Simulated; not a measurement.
# Preparing LiBiB2O6 (R-3) as a host crystal, part 4 of 4

Before any defect goes in: LiBiB2O6 (R-3) at rest, and how it screens a charge.

Plane-wave PAW DFT, PBEsol; relaxation of the host's cell and atoms; PAW set soft_1 (the session's first sound run).

So far. Step 3 (Dielectric tensors of the host): The principal values of the electronic dielectric tensor are 3.34, 5.35 and 5.35. The principal values of the static dielectric tensor are 10.09, 12.07 and 12.07.

### Step 7. Defect free supercell relaxed from displaced atoms

This step: plane-wave PAW DFT, PBEsol; relaxation of the defect-free supercell from random displacements, a test of the host's stability; PAW set soft_1.

pristine.rattled/input.yaml reads:

```yaml
crystal:
  lattice:
    - [4.8095413101, 2.7767899701, 10.2326497636]
    - [-4.8095413101, 2.7767899701, 10.2326497636]
    - [0.0, -5.5535799401, 10.2326497636]
  atoms:
    - { symbol: Li, position: [0.25, 0.25, 0.25] }
    - { symbol: B, position: [0.1271174968, 0.1271174968, 0.1271174968] }
    - { symbol: B, position: [0.3728825032, 0.3728825032, 0.3728825032] }
    - { symbol: Bi, position: [0.0, 0.0, 0.0] }
    - { symbol: O, position: [0.0173084592, 0.2306405747, 0.3727533562] }
    - { symbol: O, position: [0.2693594253, 0.1272466438, 0.4826915408] }
    - { symbol: O, position: [0.1272466438, 0.4826915408, 0.2693594253] }
    - { symbol: O, position: [0.3727533562, 0.0173084592, 0.2306405747] }
    - { symbol: O, position: [0.2306405747, 0.3727533562, 0.0173084592] }
    - { symbol: O, position: [0.4826915408, 0.2693594253, 0.1272466438] }
    - { symbol: Li, position: [0.25, 0.25, 0.75] }
    - { symbol: B, position: [0.1271174968, 0.1271174968, 0.6271174968] }
    - { symbol: B, position: [0.3728825032, 0.3728825032, 0.8728825032] }
    - { symbol: Bi, position: [0.0, 0.0, 0.5] }
    - { symbol: O, position: [0.0173084592, 0.2306405747, 0.8727533562] }
    - { symbol: O, position: [0.2693594253, 0.1272466438, 0.9826915408] }
    - { symbol: O, position: [0.1272466438, 0.4826915408, 0.7693594253] }
    - { symbol: O, position: [0.3727533562, 0.0173084592, 0.7306405747] }
    - { symbol: O, position: [0.2306405747, 0.3727533562, 0.5173084592] }
    - { symbol: O, position: [0.4826915408, 0.2693594253, 0.6272466437] }
    - { symbol: Li, position: [0.25, 0.75, 0.25] }
    - { symbol: B, position: [0.1271174968, 0.6271174968, 0.1271174968] }
    - { symbol: B, position: [0.3728825032, 0.8728825032, 0.3728825032] }
    - { symbol: Bi, position: [0.0, 0.5, 0.0] }
    - { symbol: O, position: [0.0173084592, 0.7306405747, 0.3727533562] }
    - { symbol: O, position: [0.2693594253, 0.6272466437, 0.4826915408] }
    - { symbol: O, position: [0.1272466438, 0.9826915408, 0.2693594253] }
    - { symbol: O, position: [0.3727533562, 0.5173084592, 0.2306405747] }
    - { symbol: O, position: [0.2306405747, 0.8727533562, 0.0173084592] }
    - { symbol: O, position: [0.4826915408, 0.7693594253, 0.1272466438] }
    - { symbol: Li, position: [0.25, 0.75, 0.75] }
    - { symbol: B, position: [0.1271174968, 0.6271174968, 0.6271174968] }
    - { symbol: B, position: [0.3728825032, 0.8728825032, 0.8728825032] }
    - { symbol: Bi, position: [0.0, 0.5, 0.5] }
    - { symbol: O, position: [0.0173084592, 0.7306405747, 0.8727533562] }
    - { symbol: O, position: [0.2693594253, 0.6272466437, 0.9826915408] }
    - { symbol: O, position: [0.1272466438, 0.9826915408, 0.7693594253] }
    - { symbol: O, position: [0.3727533562, 0.5173084592, 0.7306405747] }
    - { symbol: O, position: [0.2306405747, 0.8727533562, 0.5173084592] }
    - { symbol: O, position: [0.4826915408, 0.7693594253, 0.6272466437] }
    - { symbol: Li, position: [0.75, 0.25, 0.25] }
    - { symbol: B, position: [0.6271174968, 0.1271174968, 0.1271174968] }
    - { symbol: B, position: [0.8728825032, 0.3728825032, 0.3728825032] }
    - { symbol: Bi, position: [0.5, 0.0, 0.0] }
    - { symbol: O, position: [0.5173084592, 0.2306405747, 0.3727533562] }
    - { symbol: O, position: [0.7693594253, 0.1272466438, 0.4826915408] }
    - { symbol: O, position: [0.6272466437, 0.4826915408, 0.2693594253] }
    - { symbol: O, position: [0.8727533562, 0.0173084592, 0.2306405747] }
    - { symbol: O, position: [0.7306405747, 0.3727533562, 0.0173084592] }
    - { symbol: O, position: [0.9826915408, 0.2693594253, 0.1272466438] }
    - { symbol: Li, position: [0.75, 0.25, 0.75] }
    - { symbol: B, position: [0.6271174968, 0.1271174968, 0.6271174968] }
    - { symbol: B, position: [0.8728825032, 0.3728825032, 0.8728825032] }
    - { symbol: Bi, position: [0.5, 0.0, 0.5] }
    - { symbol: O, position: [0.5173084592, 0.2306405747, 0.8727533562] }
    - { symbol: O, position: [0.7693594253, 0.1272466438, 0.9826915408] }
    - { symbol: O, position: [0.6272466437, 0.4826915408, 0.7693594253] }
    - { symbol: O, position: [0.8727533562, 0.0173084592, 0.7306405747] }
    - { symbol: O, position: [0.7306405747, 0.3727533562, 0.5173084592] }
    - { symbol: O, position: [0.9826915408, 0.2693594253, 0.6272466437] }
    - { symbol: Li, position: [0.75, 0.75, 0.25] }
    - { symbol: B, position: [0.6271174968, 0.6271174968, 0.1271174968] }
    - { symbol: B, position: [0.8728825032, 0.8728825032, 0.3728825032] }
    - { symbol: Bi, position: [0.5, 0.5, 0.0] }
    - { symbol: O, position: [0.5173084592, 0.7306405747, 0.3727533562] }
    - { symbol: O, position: [0.7693594253, 0.6272466437, 0.4826915408] }
    - { symbol: O, position: [0.6272466437, 0.9826915408, 0.2693594253] }
    - { symbol: O, position: [0.8727533562, 0.5173084592, 0.2306405747] }
    - { symbol: O, position: [0.7306405747, 0.8727533562, 0.0173084592] }
    - { symbol: O, position: [0.9826915408, 0.7693594253, 0.1272466438] }
    - { symbol: Li, position: [0.75, 0.75, 0.75] }
    - { symbol: B, position: [0.6271174968, 0.6271174968, 0.6271174968] }
    - { symbol: B, position: [0.8728825032, 0.8728825032, 0.8728825032] }
    - { symbol: Bi, position: [0.5, 0.5, 0.5] }
    - { symbol: O, position: [0.5173084592, 0.7306405747, 0.8727533562] }
    - { symbol: O, position: [0.7693594253, 0.6272466437, 0.9826915408] }
    - { symbol: O, position: [0.6272466437, 0.9826915408, 0.7693594253] }
    - { symbol: O, position: [0.8727533562, 0.5173084592, 0.7306405747] }
    - { symbol: O, position: [0.7306405747, 0.8727533562, 0.5173084592] }
    - { symbol: O, position: [0.9826915408, 0.7693594253, 0.6272466437] }
basis:
  ecutwfc: 420
  xc_grid: 2
hamiltonian:
  xc: pbesol
  pseudopotentials: { kind: paw, paw: { folder: soft_1 }, xc_functional: pbe }
kpoints:
  mp_grid: { grid: [1, 1, 1], shift: [0.25, 0.25, 0.25] }
scf:
  occupations: { method: fermi_dirac, width: 0.01 }
  max_iter: 80
output:
  forces: true
relax:
  f_tol: 0.01
  max_steps: 120
  random_displacement: { amplitude: 0.08, seed: 329 }
checkpoint:
  write: "../pristine.rattled.run"
  compress: false
  write_wavefunctions: false
  write_every: 100000
```

Command:

```console
dft run input.yaml --threads 4 --pin off --max-ram 7536MiB --backend cpu --events-out ev --progress --plain --runs-dir out
```

Numbers of over 12 decimals in the logs are rounded to 6 here.

The program printed:

```text
[...]
Crystal: 80 atoms, lattice volume = 819.948 Å³
Basis set: ecut = 420 eV, 15995 PW (Γ), exchange–correlation on 160×160×160 points (8 copies of the dense FFT grid, shifted against one another)
Bands: 320, of which v1, the nominal top of the filled ones, is band 240 counted from 1 (239 counted from 0)
Symmetry: 1 space group operations
k-points: 1
[...]
SCF iter   1: F=—  HF=-128978.434517 eV  |F-HF|=—  |Δ(HF+E_count)|=         —  Δρ=8.92e-2  dr2=5.18e1  ethr=3.10e-3  ⟨swp⟩=6.0  Hψ=1400  notcnv=0  defer=27
[...]
SCF iter   7: F=-128964.506947 eV  HF=-128964.506946 eV  |F-HF|=5.87e-7  |Δ(HF+E_count)|=   3.87e-5  Δρ=1.58e-5  dr2=2.47e-6  ethr=5.21e-10  ⟨swp⟩=3.0  Hψ=1182  notcnv=0
SCF 1 converged in 7 iterations: F = -128964.506947 eV  dr2 = 2.47e-6
[...]
relax step   1: F+E_penalty+E_count = -128964.50694702 eV  Δ(F+E_penalty+E_count) = +0.000e0 eV  max|allowed force component| = 5.053e0 eV/Å  Δτ_max = 0.0000 Å  (7 SCF iters, dr2 threshold 2.50e-6 eV, accepted)
[...]
relax step   2: F+E_penalty+E_count = -128967.00175137 eV  Δ(F+E_penalty+E_count) = -2.495e0 eV  max|allowed force component| = 2.447e0 eV/Å  Δτ_max = 0.1996 Å  (6 SCF iters, dr2 threshold 1.00e-4 eV, accepted)
relax step   3: F+E_penalty+E_count = -128968.76319985 eV  Δ(F+E_penalty+E_count) = -1.761e0 eV  max|allowed force component| = 1.696e-1 eV/Å  Δτ_max = 0.1284 Å  (6 SCF iters, dr2 threshold 1.00e-4 eV, accepted)
relax step   4: F+E_penalty+E_count = -128968.80177209 eV  Δ(F+E_penalty+E_count) = -3.857e-2 eV  max|allowed force component| = 1.843e-2 eV/Å  Δτ_max = 0.0396 Å  (6 SCF iters, dr2 threshold 1.80e-6 eV, accepted)
SCF iter   1: F=—  HF=-128968.801951 eV  |F-HF|=—  |Δ(HF+E_count)|=         —  Δρ=6.29e-4  dr2=1.35e-3  ethr=2.80e-6  ⟨swp⟩=4.0  Hψ=586  notcnv=0  defer=72
[...]
SCF iter   6: F=-128968.802288 eV  HF=-128968.802288 eV  |F-HF|=7.13e-10  |Δ(HF+E_count)|=   1.74e-8  Δρ=6.76e-7  dr2=3.64e-9  ethr=1.20e-11  ⟨swp⟩=2.0  Hψ=1006  notcnv=0
SCF 5 converged in 6 iterations: F = -128968.802288 eV  dr2 = 3.64e-9
relax step   5: F+E_penalty+E_count = -128968.80228759 eV  Δ(F+E_penalty+E_count) = -5.155e-4 eV  max|allowed force component| = 1.652e-3 eV/Å  Δτ_max = 0.0052 Å  (6 SCF iters, accepted)
SCF converged after 6 iterations
Free energy (F): -128968.802288 eV
[...]
Internal energy: -128968.802288 eV  (E = F + TS)
E sigma→0 (E₀):  -128968.802288 eV
Fermi energy:    6.473179 eV
[...]
--- Forces (eV/Å), atoms counted from 1 ---
  atom   1  Li     0.00025474     0.00004710    -0.00059637
  atom   2  B      0.00026055    -0.00023814     0.00020128
  atom   3  B      0.00099306     0.00057517     0.00037393
  atom   4  Bi     0.00089581     0.00030488    -0.00071780
  atom   5  O     -0.00081597     0.00022486    -0.00006076
  atom   6  O      0.00052103    -0.00042420     0.00062654
  atom   7  O      0.00006107    -0.00023192    -0.00016211
  atom   8  O      0.00074655     0.00000746    -0.00003126
  atom   9  O     -0.00004563    -0.00021223    -0.00041529
  atom  10  O      0.00060840    -0.00044730    -0.00112347
  atom  11  Li    -0.00021042    -0.00033148     0.00029194
  atom  12  B      0.00033439    -0.00069053     0.00103198
  atom  13  B     -0.00062787     0.00013062    -0.00016595
  atom  14  Bi     0.00000553    -0.00027847     0.00066722
  atom  15  O     -0.00006667    -0.00056443     0.00029945
  atom  16  O      0.00019247     0.00052437     0.00005264
  atom  17  O     -0.00007309    -0.00025522    -0.00030047
  atom  18  O     -0.00063899    -0.00070075    -0.00078042
  atom  19  O      0.00009297    -0.00001561     0.00018719
  atom  20  O     -0.00019225     0.00015709     0.00045941
  atom  21  Li    -0.00037862     0.00038523    -0.00014067
  atom  22  B     -0.00034137     0.00006123     0.00044718
  atom  23  B     -0.00150186    -0.00018939    -0.00002142
  atom  24  Bi    -0.00029187     0.00067167    -0.00036045
  atom  25  O     -0.00154980    -0.00088477     0.00001051
  atom  26  O     -0.00022255    -0.00100707    -0.00016733
  atom  27  O     -0.00052266     0.00058259     0.00064671
  atom  28  O      0.00035079     0.00060278    -0.00012928
  atom  29  O      0.00034602    -0.00023758     0.00052141
  atom  30  O     -0.00004662    -0.00049428     0.00011044
  atom  31  Li    -0.00038366     0.00010636     0.00039401
  atom  32  B     -0.00100648     0.00078469     0.00005102
  atom  33  B     -0.00004229     0.00025547     0.00023524
  atom  34  Bi     0.00043814     0.00019519    -0.00055568
  atom  35  O     -0.00081056    -0.00074742     0.00074019
  atom  36  O      0.00060369     0.00035618    -0.00041756
  atom  37  O     -0.00086541     0.00036076    -0.00100937
  atom  38  O      0.00023354     0.00072234    -0.00003311
  atom  39  O      0.00056209    -0.00019591     0.00076631
  atom  40  O     -0.00007641    -0.00003122    -0.00023324
[...]
atom  69  O     -0.00012362    -0.00009807    -0.00026738
  atom  70  O     -0.00008967    -0.00014874     0.00008135
  atom  71  Li     0.00018459     0.00009475     0.00008728
  atom  72  B     -0.00019790    -0.00022486    -0.00012446
  atom  73  B     -0.00018602     0.00096364     0.00056806
  atom  74  Bi    -0.00054783     0.00066201     0.00019387
  atom  75  O      0.00025957     0.00015442    -0.00016410
  atom  76  O      0.00007917     0.00076352     0.00006027
  atom  77  O     -0.00045097     0.00052451    -0.00006789
  atom  78  O      0.00028268    -0.00049173    -0.00077836
  atom  79  O     -0.00024779    -0.00069333    -0.00028454
  atom  80  O     -0.00009369    -0.00012375     0.00024529
  max |Σ_I F_I| component: 2.73e-5 eV/Å
--- Relaxed structure (5 steps of the walk, 5 accepted, 0 SCFs on fresh bases) ---
  F+E_penalty+E_count = -128968.80228759 eV   max|allowed force component| = 1.652e-3 eV/Å
  atoms:
    - { symbol: Li, position: [0.249393, 0.250509, 0.250064] }
    - { symbol: B, position: [0.126516, 0.127497, 0.127229] }
    - { symbol: B, position: [0.372281, 0.373431, 0.372855] }
    - { symbol: Bi, position: [-0.000590, 0.000543, -4.8173446324285386e-5] }
    - { symbol: O, position: [0.016239, 0.230453, 0.373933] }
    - { symbol: O, position: [0.269354, 0.126716, 0.483097] }
    - { symbol: O, position: [0.125581, 0.483692, 0.269916] }
    - { symbol: O, position: [0.373212, 0.017261, 0.230174] }
    - { symbol: O, position: [0.229454, 0.374241, 0.016977] }
    - { symbol: O, position: [0.482573, 0.270500, 0.126145] }
    - { symbol: Li, position: [0.249440, 0.250449, 0.750014] }
    - { symbol: B, position: [0.126530, 0.127658, 0.627066] }
    - { symbol: B, position: [0.372281, 0.373285, 0.873015] }
    - { symbol: Bi, position: [-0.000598, 0.000385, 0.500112] }
    - { symbol: O, position: [0.016278, 0.230595, 0.873760] }
    - { symbol: O, position: [0.269346, 0.126576, 0.983273] }
    - { symbol: O, position: [0.125597, 0.483537, 0.770054] }
    - { symbol: O, position: [0.373301, 0.017388, 0.730012] }
    - { symbol: O, position: [0.229466, 0.374344, 0.516824] }
    - { symbol: O, position: [0.482551, 0.270330, 0.626296] }
    - { symbol: Li, position: [0.249424, 0.750440, 0.250060] }
    - { symbol: B, position: [0.126525, 0.627652, 0.127086] }
    - { symbol: B, position: [0.372288, 0.873288, 0.372992] }
    - { symbol: Bi, position: [-0.000601, 0.500374, 0.000130] }
    - { symbol: O, position: [0.016288, 0.730593, 0.373761] }
    - { symbol: O, position: [0.269354, 0.626575, 0.483262] }
    - { symbol: O, position: [0.125566, 0.983531, 0.270055] }
    - { symbol: O, position: [0.373222, 0.517398, 0.230038] }
    - { symbol: O, position: [0.229469, 0.874371, 0.016791] }
    - { symbol: O, position: [0.482548, 0.770348, 0.126280] }
    - { symbol: Li, position: [0.249416, 0.750430, 0.750040] }
    - { symbol: B, position: [0.126526, 0.627499, 0.627231] }
    - { symbol: B, position: [0.372307, 0.873428, 0.872847] }
    - { symbol: Bi, position: [-0.000595, 0.500544, 0.499972] }
    - { symbol: O, position: [0.016256, 0.730438, 0.873901] }
    - { symbol: O, position: [0.269355, 0.626709, 0.983129] }
    - { symbol: O, position: [0.125633, 0.983690, 0.769891] }
    - { symbol: O, position: [0.373218, 0.517250, 0.730187] }
    - { symbol: O, position: [0.229457, 0.874226, 0.516952] }
    - { symbol: O, position: [0.482567, 0.770497, 0.626148] }
    - { symbol: Li, position: [0.749399, 0.250434, 0.250055] }
    - { symbol: B, position: [0.626530, 0.127664, 0.127073] }
    - { symbol: B, position: [0.872275, 0.373283, 0.373001] }
    - { symbol: Bi, position: [0.499402, 0.000399, 0.000127] }
    - { symbol: O, position: [0.516259, 0.230612, 0.373774] }
    - { symbol: O, position: [0.769339, 0.126563, 0.483288] }
    - { symbol: O, position: [0.625551, 0.483557, 0.270074] }
    - { symbol: O, position: [0.873253, 0.017387, 0.230004] }
    - { symbol: O, position: [0.729491, 0.374334, 0.016808] }
    - { symbol: O, position: [0.982548, 0.270321, 0.126278] }
    - { symbol: Li, position: [0.749393, 0.250519, 0.750016] }
    - { symbol: B, position: [0.626515, 0.127508, 0.627252] }
    - { symbol: B, position: [0.872315, 0.373417, 0.872838] }
    - { symbol: Bi, position: [0.499418, 0.000556, 0.499957] }
    - { symbol: O, position: [0.516244, 0.230462, 0.873948] }
    - { symbol: O, position: [0.769348, 0.126703, 0.983106] }
    - { symbol: O, position: [0.625577, 0.483711, 0.769905] }
    - { symbol: O, position: [0.873253, 0.017237, 0.730167] }
    - { symbol: O, position: [0.729451, 0.374220, 0.516978] }
    - { symbol: O, position: [0.982559, 0.270481, 0.626139] }
    - { symbol: Li, position: [0.749359, 0.750516, 0.250028] }
    - { symbol: B, position: [0.626500, 0.627512, 0.127244] }
    - { symbol: B, position: [0.872317, 0.873419, 0.372833] }
    - { symbol: Bi, position: [0.499421, 0.500548, -3.46820153209193e-5] }
    - { symbol: O, position: [0.516250, 0.730469, 0.373936] }
    - { symbol: O, position: [0.769353, 0.626714, 0.483118] }
    - { symbol: O, position: [0.625570, 0.983709, 0.269904] }
    - { symbol: O, position: [0.873212, 0.517245, 0.230179] }
    - { symbol: O, position: [0.729475, 0.874221, 0.016959] }
    - { symbol: O, position: [0.982561, 0.770480, 0.126129] }
    - { symbol: Li, position: [0.749406, 0.750470, 0.750049] }
    - { symbol: B, position: [0.626528, 0.627670, 0.627080] }
    - { symbol: B, position: [0.872295, 0.873269, 0.872990] }
    - { symbol: Bi, position: [0.499395, 0.500394, 0.500132] }
    - { symbol: O, position: [0.516269, 0.730597, 0.873809] }
    - { symbol: O, position: [0.769333, 0.626556, 0.983288] }
    - { symbol: O, position: [0.625591, 0.983541, 0.770075] }
    - { symbol: O, position: [0.873251, 0.517398, 0.730025] }
    - { symbol: O, position: [0.729494, 0.874363, 0.516792] }
    - { symbol: O, position: [0.982560, 0.770323, 0.626267] }
```

It took 61 s on 4 threads of Arm Neoverse V1, shared host; peak memory 1.7 GiB; 3.9 min of CPU time.

The steps of the relaxation:

| step | energy less that of the first step (eV) | largest force component (eV/Å) |
| --- | --- | --- |
| 1 | 0.0000 | 5.0526 |
| 2 | -2.4948 | 2.4474 |
| 3 | -4.2563 | 0.1696 |
| 4 | -4.2948 | 0.0184 |
| 5 | -4.2953 | 0.0017 |

The relaxation ends 54 meV an atom lower than the displaced start, with a largest force component of 0.0017 eV/Å.

### Step 8. Results

```yaml
primitive_cell_vectors_lengths: 5.821, 5.821, 5.821 Å
electronic_dielectric_constant: principal values (3.34, 5.35, 5.35)
static_dielectric_constant: principal values (10.09, 12.07, 12.07)
gap_on_the_k_mesh_of_the_response_run_pbesol: 1.68 eV
supercell_relaxed_in_its_symmetry_less_the_displaced_and_relaxed_one: 0.000 eV
energy_an_atom_at_one_point_at_less_that_on_the_dense_mesh: 0.013 eV
```

Step 6: From the first step to the last the energy fell by 0.015 eV, and the largest move was 0.009 Å (O78 and 47 other atoms alike). Step 7: The energy fell by 4.295 eV from the randomly displaced start; against the sites as typed, O55 ends farthest off, by 0.01 Å, once the mean shift is taken out. The displaced cell ends within 0.01 eV of the symmetric one relaxed in its symmetry, so no lower structure shows in this supercell. The k-mesh can miss the band edges, so this gap is an upper bound at this level. All at zero temperature.

[Logs are printed without paths, hosts, clocks, repeated set-up lines and the standing remarks that a program may print on its own settings, such as how far it seeks lower states.]

[Hosts, paths, dates, database ids (printed as entryN), source tags and the programs' standing remarks are cut or masked in the printed files.]

[Runs of the host that timed out are not shown.]

[For some hosts the program warned that the k-mesh of the response run may be too coarse for force constants and the static dielectric constant; such warnings are not always shown.]
